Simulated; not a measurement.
Input (CCSD(T)/aug-cc-pVDZ):

Input for the program:
```yaml
crystal:
  periodic: [false, false, false]
  atoms:
    - {symbol: C, position_ang: [2.57584917, 0.08599120, -0.26287222]}
    - {symbol: C, position_ang: [1.25452401, 0.74798419, -0.38534816]}
    - {symbol: C, position_ang: [0.06742761, -0.18655414, -0.13070489]}
    - {symbol: C, position_ang: [-1.27206353, 0.52241310, -0.31579495]}
    - {symbol: C, position_ang: [-2.47308309, -0.40557879, -0.16867567]}
    - {symbol: O, position_ang: [0.16310535, -0.79884704, 1.15751809]}
    - {symbol: H, position_ang: [2.69683397, -0.76596817, 0.39045632]}
    - {symbol: H, position_ang: [3.45278281, 0.50938304, -0.73186918]}
    - {symbol: H, position_ang: [1.14575198, 1.20739824, -1.37375926]}
    - {symbol: H, position_ang: [1.17417493, 1.58900655, 0.32798337]}
    - {symbol: H, position_ang: [0.12654726, -1.02709307, -0.82794446]}
    - {symbol: H, position_ang: [-1.33613303, 1.33924337, 0.41368004]}
    - {symbol: H, position_ang: [-1.28268869, 0.99417315, -1.30303106]}
    - {symbol: H, position_ang: [-2.47031664, -0.89344270, 0.80606860]}
    - {symbol: H, position_ang: [-3.41044684, 0.14283004, -0.27531141]}
    - {symbol: H, position_ang: [-2.45541012, -1.18855513, -0.93040743]}
    - {symbol: H, position_ang: [0.13813667, -0.10173213, 1.82436504]}
basis:
  gaussian:
    orbitals: aug-cc-pVDZ
magnetization: {spin_polarized: true, initial_magnetization: 1}
correlation: {method: ccsd_t, electrons: outside_noble_gas}
output: {forces: true}
```

End of the output:

```
mean field evaluation 2: about -7357.1909 eV, gradient 3.3e1 eV
mean field evaluation 4: about -7363.1395 eV, gradient 3.8e0 eV
mean field evaluation 8: about -7363.2544 eV, gradient 2.0e-1 eV
mean field evaluation 16: about -7363.2405 eV, gradient 1.2e0 eV
mean field -7363.25513449 eV, -270.5946351991 hartree, gradient 2.7e-6 eV, S^2 0.762895; 0 other end points of the search recorded, 0 dependent functions left out
6 core orbitals not correlated
reference -7363.25513449 eV, -270.5946351991 hartree; 19, 18 occupied and 212, 213 virtual orbitals, 2332 factors
densities: 26.07 GiB planned
second order -25.06427419 eV of doubles, -0.00000000 eV of singles
coupled cluster: 18.01 GiB planned
cycle   1  -26.25288793 eV  change    -1.2e0 eV  update   1.1e-1
cycle   2  -26.90250888 eV  change   -6.5e-1 eV  update   3.2e-2
cycle   3  -27.05248234 eV  change   -1.5e-1 eV  update   1.6e-2
cycle   4  -27.05493408 eV  change   -2.5e-3 eV  update   4.7e-3
cycle   5  -27.05370928 eV  change    1.2e-3 eV  update   2.2e-3
cycle   6  -27.05402060 eV  change   -3.1e-4 eV  update   8.4e-4
cycle   7  -27.05395301 eV  change    6.8e-5 eV  update   3.6e-4
cycle   8  -27.05393581 eV  change    1.7e-5 eV  update   1.3e-4
cycle   9  -27.05395596 eV  change   -2.0e-5 eV  update   6.3e-5
cycle  10  -27.05394506 eV  change    1.1e-5 eV  update   2.8e-5
cycle  11  -27.05393492 eV  change    1.0e-5 eV  update   1.2e-5
cycle  12  -27.05394262 eV  change   -7.7e-6 eV  update   5.5e-6
cycle  13  -27.05394665 eV  change   -4.0e-6 eV  update   2.3e-6
perturbative correction -0.88428915 eV, -0.0324970270 hartree
the calculation of the forces begins
1.16 GiB of device memory are held for the factors and their scratch space
Total energy: -7391.19337030 eV, -271.6213464277 hartree
Atom 0 at     2.575849     0.085991    -0.262872 Å, force     0.117757    -0.153638    -0.040989 eV/Å
Atom 1 at     1.254524     0.747984    -0.385348 Å, force    -0.308483     0.127372     0.044041 eV/Å
Atom 2 at     0.067428    -0.186554    -0.130705 Å, force     0.013478     0.160286    -0.039275 eV/Å
Atom 3 at    -1.272064     0.522413    -0.315795 Å, force     0.034686    -0.044980     0.030504 eV/Å
Atom 4 at    -2.473083    -0.405579    -0.168676 Å, force     0.070116     0.007042     0.003701 eV/Å
Atom 5 at     0.163105    -0.798847     1.157518 Å, force     0.043970    -0.414348     0.290920 eV/Å
Atom 6 at     2.696834    -0.765968     0.390456 Å, force     0.078003    -0.412754     0.320976 eV/Å
Atom 7 at     3.452783     0.509383    -0.731869 Å, force     0.426689     0.200833    -0.220364 eV/Å
Atom 8 at     1.145752     1.207398    -1.373759 Å, force    -0.055464     0.168376    -0.428384 eV/Å
Atom 9 at     1.174175     1.589007     0.327983 Å, force    -0.038668     0.301942     0.285672 eV/Å
Atom 10 at     0.126547    -1.027093    -0.827944 Å, force     0.023257    -0.376396    -0.295639 eV/Å
Atom 11 at    -1.336133     1.339243     0.413680 Å, force    -0.018659     0.339396     0.325712 eV/Å
Atom 12 at    -1.282689     0.994173    -1.303031 Å, force     0.004591     0.195683    -0.444127 eV/Å
Atom 13 at    -2.470317    -0.893443     0.806069 Å, force     0.001258    -0.206692     0.445512 eV/Å
Atom 14 at    -3.410447     0.142830    -0.275311 Å, force    -0.404977     0.251617    -0.049920 eV/Å
Atom 15 at    -2.455410    -1.188555    -0.930407 Å, force     0.022833    -0.337738    -0.348644 eV/Å
Atom 16 at     0.138137    -0.101732     1.824365 Å, force    -0.010386     0.193998     0.120305 eV/Å
Dipole moment:    -0.078006     0.345015    -0.066777 e Å
```

It need not be the lowest isomer of its formula.
